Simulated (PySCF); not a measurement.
CH6O2Si, SMILES CO[SiH2]O.

The structure is a stationary point at B3LYP-D3(BJ)/def2-SVP. The values are those of a single conformer.

All values below come from B3LYP-D3(BJ)/def2-SVP (PySCF 2.14.0).

Frequencies are harmonic and unscaled.

Computed harmonic wavenumbers and intensities:
```tsv
mode	ν (cm⁻¹)	IR (km/mol)	Raman (Å⁴/amu)	depolarisation	moving atoms (share of kinetic energy)
1	43	3.1	0.6	0.73	O 54 %, H 24 %, C 18 %
2	109	1.1	0.1	0.60	H 92 %
3	179	20.4	1.4	0.69	H 35 %, O 34 %, Si 16 %, C 15 %
4	229	60.1	2.3	0.67	H 67 %, O 20 %, C 9 %
5	350	77.0	1.2	0.59	O 50 %, H 26 %, C 13 %, Si 11 %
6	663	100.2	4.7	0.75	H 79 %, Si 13 %
7	732	10.5	19.9	0.60	H 83 %, O 8 %
8	756	91.1	7.9	0.16	O 40 %, Si 25 %, H 25 %, C 11 %
9	835	124.2	3.2	0.67	H 60 %, O 30 %, Si 9 %
10	913	28.9	8.5	0.68	H 53 %, O 32 %, Si 15 %
11	971	374.1	8.4	0.75	H 71 %, Si 23 %
12	988	142.9	11.2	0.61	H 81 %, Si 15 %
13	1157	173.6	3.1	0.73	O 35 %, H 32 %, C 31 %
14	1179	3.8	2.5	0.73	H 76 %, C 19 %
15	1218	130.3	1.4	0.61	H 47 %, O 28 %, C 24 %
16	1472	3.1	18.5	0.75	H 96 %
17	1480	9.8	14.6	0.75	H 93 %
18	1483	2.3	12.6	0.70	H 91 %
19	2188	164.1	92.8	0.21	H 97 %
20	2258	131.9	127.0	0.19	H 97 %
21	2983	68.0	132.1	0.01	H 97 %
22	3049	49.1	73.1	0.69	H 90 %, C 10 %
23	3097	33.9	106.6	0.58	H 91 %, C 9 %
24	3873	89.0	93.9	0.28	H 94 %
```
